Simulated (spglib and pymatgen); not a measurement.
# TbBr: one structure

```cif
data_Br6Tb6
_chemical_formula_sum 'Tb6 Br6'
_space_group_name_H-M_alt 'R-3m :H'
_space_group_IT_number 166
_space_group_name_Hall '-R 3 2"'
_cell_length_a 3.82699
_cell_length_b 3.82699
_cell_length_c 30.22460
_cell_angle_alpha 90.000
_cell_angle_beta 90.000
_cell_angle_gamma 120.000
loop_
_atom_site_label
_atom_site_type_symbol
_atom_site_symmetry_multiplicity
_atom_site_Wyckoff_symbol
_atom_site_fract_x
_atom_site_fract_y
_atom_site_fract_z
_atom_site_occupancy
Tb1 Tb 6 c 0.00000 0.00000 0.12096 1
Br1 Br 6 c 0.00000 0.00000 0.39151 1
```

Compute the powder pattern for neutron radiation (λ = 1.5401 Å).

Simulated powder pattern, neutron, λ = 1.5401 Å (kinematic, ideal powder, no thermal factors, coherent scattering alone; the 30 strongest lines at most, above 1 %, up to 2θ = 90°):

```json
[
 {"2θ (°)": "17.59", "d (Å)": "5.037", "I/Imax (%)": "13", "hkl": "(0006)"},
 {"2θ (°)": "29.39", "d (Å)": "3.035", "I/Imax (%)": "100", "hkl": "(1 0 -1 4)"},
 {"2θ (°)": "34.06", "d (Å)": "2.629", "I/Imax (%)": "6.0", "hkl": "(1 0 -1 7)"},
 {"2θ (°)": "35.60", "d (Å)": "2.519", "I/Imax (%)": "11", "hkl": "(0 0 0 12)"},
 {"2θ (°)": "36.01", "d (Å)": "2.491", "I/Imax (%)": "52", "hkl": "(0 1 -1 8)"},
 {"2θ (°)": "40.34", "d (Å)": "2.233", "I/Imax (%)": "18", "hkl": "(1 0 -1 10)"},
 {"2θ (°)": "42.70", "d (Å)": "2.115", "I/Imax (%)": "9.7", "hkl": "(0 1 -1 11)"},
 {"2θ (°)": "47.46", "d (Å)": "1.913", "I/Imax (%)": "46", "hkl": "(1 1 -2 0)"},
 {"2θ (°)": "50.39", "d (Å)": "1.809", "I/Imax (%)": "18", "hkl": "(0 1 -1 14)"},
 {"2θ (°)": "51.00", "d (Å)": "1.789", "I/Imax (%)": "10", "hkl": "(1 1 -2 6)"},
 {"2θ (°)": "54.59", "d (Å)": "1.679", "I/Imax (%)": "5.7", "hkl": "(0 0 0 18)"},
 {"2θ (°)": "55.97", "d (Å)": "1.641", "I/Imax (%)": "6.6", "hkl": "(1 0 -1 16)"},
 {"2θ (°)": "56.81", "d (Å)": "1.619", "I/Imax (%)": "31", "hkl": "(0 2 -2 4)"},
 {"2θ (°)": "60.71", "d (Å)": "1.524", "I/Imax (%)": "26", "hkl": "(1 1 -2 12)"},
 {"2θ (°)": "60.98", "d (Å)": "1.518", "I/Imax (%)": "21", "hkl": "(2 0 -2 8)"},
 {"2θ (°)": "64.00", "d (Å)": "1.453", "I/Imax (%)": "8.4", "hkl": "(0 2 -2 10)"},
 {"2θ (°)": "64.95", "d (Å)": "1.434", "I/Imax (%)": "10", "hkl": "(1 0 -1 19)"},
 {"2θ (°)": "67.42", "d (Å)": "1.388", "I/Imax (%)": "15", "hkl": "(1 1 -2 15)"},
 {"2θ (°)": "71.72", "d (Å)": "1.315", "I/Imax (%)": "11", "hkl": "(2 0 -2 14)"},
 {"2θ (°)": "74.71", "d (Å)": "1.269", "I/Imax (%)": "9.5", "hkl": "(1 0 -1 22)"},
 {"2θ (°)": "75.20", "d (Å)": "1.262", "I/Imax (%)": "22", "hkl": "(1 1 -2 18)"},
 {"2θ (°)": "77.09", "d (Å)": "1.236", "I/Imax (%)": "41", "hkl": "(2 1 -3 4)"},
 {"2θ (°)": "78.15", "d (Å)": "1.222", "I/Imax (%)": "7.5", "hkl": "(0 1 -1 23)"},
 {"2θ (°)": "80.73", "d (Å)": "1.189", "I/Imax (%)": "30", "hkl": "(1 2 -3 8)"},
 {"2θ (°)": "83.43", "d (Å)": "1.157", "I/Imax (%)": "12", "hkl": "(2 1 -3 10)"},
 {"2θ (°)": "84.05", "d (Å)": "1.150", "I/Imax (%)": "7.2", "hkl": "(1 1 -2 21)"},
 {"2θ (°)": "84.29", "d (Å)": "1.148", "I/Imax (%)": "7.3", "hkl": "(0 2 -2 19)"},
 {"2θ (°)": "85.00", "d (Å)": "1.140", "I/Imax (%)": "7.1", "hkl": "(1 2 -3 11)"},
 {"2θ (°)": "85.37", "d (Å)": "1.136", "I/Imax (%)": "7.9", "hkl": "(1 0 -1 25)"},
 {"2θ (°)": "88.38", "d (Å)": "1.105", "I/Imax (%)": "20", "hkl": "(3 0 -3 0)"}
]
```

Coordinates from mp-27924 of the Materials Project (computed, not measured). (spglib and pymatgen; tolerance 0.01 Å.)
